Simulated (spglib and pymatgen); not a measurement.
A powder of TmCuPb is hexagonal.

Simulated powder pattern, Mo Kα, λ = 0.71073 Å (kinematic, ideal powder, no thermal factors, no anomalous dispersion; the 18 strongest lines at most, above 1 %, up to 2θ = 45°):

```json
[
 {"2θ (°)": "11.80", "I/Imax (%)": "41"},
 {"2θ (°)": "15.30", "I/Imax (%)": "100"},
 {"2θ (°)": "18.03", "I/Imax (%)": "79"},
 {"2θ (°)": "19.83", "I/Imax (%)": "27"},
 {"2θ (°)": "21.61", "I/Imax (%)": "9.2"},
 {"2θ (°)": "22.53", "I/Imax (%)": "7.5"},
 {"2θ (°)": "23.74", "I/Imax (%)": "31"},
 {"2θ (°)": "26.93", "I/Imax (%)": "11"},
 {"2θ (°)": "28.29", "I/Imax (%)": "8.8"},
 {"2θ (°)": "29.01", "I/Imax (%)": "22"},
 {"2θ (°)": "29.97", "I/Imax (%)": "32"},
 {"2θ (°)": "30.19", "I/Imax (%)": "10"},
 {"2θ (°)": "31.50", "I/Imax (%)": "16"},
 {"2θ (°)": "32.60", "I/Imax (%)": "13"},
 {"2θ (°)": "36.54", "I/Imax (%)": "9.9"},
 {"2θ (°)": "39.08", "I/Imax (%)": "8.7"},
 {"2θ (°)": "39.82", "I/Imax (%)": "13"},
 {"2θ (°)": "39.99", "I/Imax (%)": "8.2"}
]
```

Task: Index the lines and give the lattice centring and cell parameters.

Result: Centring P, a = 4.535 Å, b = 4.535 Å, c = 7.277 Å, α = 90.00°, β = 90.00°, γ = 120.00°. Lines: 11.80° (1 0 -1 1), 15.30° (1 0 -1 2), 18.03° (1 1 -2 0), 19.83° (1 0 -1 3), 21.61° (2 0 -2 1), 22.53° (0004), 23.74° (2 0 -2 2), 26.93° (2 0 -2 3), 28.29° (2 1 -3 1), 29.01° (1 1 -2 4), 29.97° (2 1 -3 2), 30.19° (1 0 -1 5), 31.50° (3 0 -3 0), 32.60° (2 1 -3 3), 36.54° (2 2 -4 0), 39.08° (3 0 -3 4), 39.82° (3 1 -4 2), 39.99° (2 1 -3 5). The structure behind the pattern has space group P6₃mc (No. 186); the lines alone need not fix it.

The structure is the DFT-relaxed one (GGA, GGA+U or r2SCAN) of Materials Project entry mp-20663. By spglib and pymatgen, symprec 0.01 Å.
